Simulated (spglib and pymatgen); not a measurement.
# Zn5(BRh2)4: one structure

This cell was written in a non-standard basis with a shifted origin.

```
Zn5(BRh2)4
1.0
    7.00299     2.26980     6.76534
   -1.98913    -0.35792     8.75860
   -8.41928    -5.28421     1.07543
B Rh Zn
4 8 5
Direct
  0.11140   0.13925   0.93359
  0.73382   0.13925   0.55601
  0.04218   0.51873   0.24385
  0.66460   0.51873   0.86627
  0.25883   0.08177   0.52354
  0.84171   0.14247   0.16712
  0.49385   0.14247   0.81926
  0.38800   0.82899   0.39993
  0.28215   0.51551   0.98060
  0.93429   0.51551   0.63274
  0.88800   0.82899   0.89993
  0.51717   0.57621   0.27632
  0.24159   0.82899   0.75352
  0.53441   0.82899   0.04634
  0.88800   0.82899   0.39993
  0.48329   0.43213   0.59836
  0.29271   0.22585   0.20150
```

**Question.** Reduce this cell to its standard setting and name the space group.

**Answer.** Orthorhombic, point group mmm, Pearson symbol oS34; the primitive cell holds 17 atoms. Sites, in one of the equivalent choices of origin:

Space group Cmmm (No. 65); a = 8.519 Å, b = 17.157 Å, c = 2.868 Å, α = 90.00°, β = 90.00°, γ = 90.00°

| atom | site | symmetry | x | y | z |
|---|---|---|---|---|---|
| Zn | 4j | m2m | 0.5000 | 0.3016 | 0.5000 |
| Zn | 4h | 2mm | 0.1464 | 0.5000 | 0.5000 |
| Zn | 2d | mmm | 0.5000 | 0.5000 | 0.5000 |
| B | 8q | ..m | 0.3112 | 0.1551 | 0.5000 |
| Rh | 4i | m2m | 0.0000 | 0.3764 | 0.0000 |
| Rh | 8p | ..m | 0.1739 | 0.0933 | 0.0000 |
| Rh | 4e | ..2/m | 0.2500 | 0.2500 | 0.0000 |

Coordinates from mp-569759 of the Materials Project (computed, not measured). (spglib and pymatgen; tolerance 0.01 Å.)
